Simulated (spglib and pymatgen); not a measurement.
```cif
data_F18Li3Nb3
_chemical_formula_sum 'Li3 Nb3 F18'
_space_group_name_H-M_alt 'R-3 :H'
_space_group_IT_number 148
_space_group_name_Hall '-R 3'
_cell_length_a 5.11463
_cell_length_b 5.11463
_cell_length_c 13.67101
_cell_angle_alpha 90.000
_cell_angle_beta 90.000
_cell_angle_gamma 120.000
loop_
_atom_site_label
_atom_site_type_symbol
_atom_site_symmetry_multiplicity
_atom_site_Wyckoff_symbol
_atom_site_fract_x
_atom_site_fract_y
_atom_site_fract_z
_atom_site_occupancy
Li1 Li 3 b 0.00000 0.00000 0.50000 1
Nb1 Nb 3 a 0.00000 0.00000 0.00000 1
F1 F 18 f 0.38477 0.00493 0.25168 1
```

Problem. State what symmetry allows for the dielectric, piezoelectric and elastic tensors.

Solution. 
| Item | Value |
|---|---|
| Point group | -3 |
| Centre of inversion | yes |
| Chiral (Sohncke) group | no |
| Spontaneous polarisation | forbidden |
| Dielectric tensor | 2 independent; non-zero ε11, ε22, ε33 |
| Piezoelectric tensor | all zero |
| Elastic tensor | 7 independent; non-zero C11, C12, C13, C14, C15, C22, C23, C24, C25, C33, C44, C46, C55, C56, C66 |

(Cartesian frame: a along x, b in the xy plane; Voigt indices.)

Coordinates from mp-1078799 of the Materials Project (computed, not measured). By spglib and pymatgen, symprec 0.01 Å.
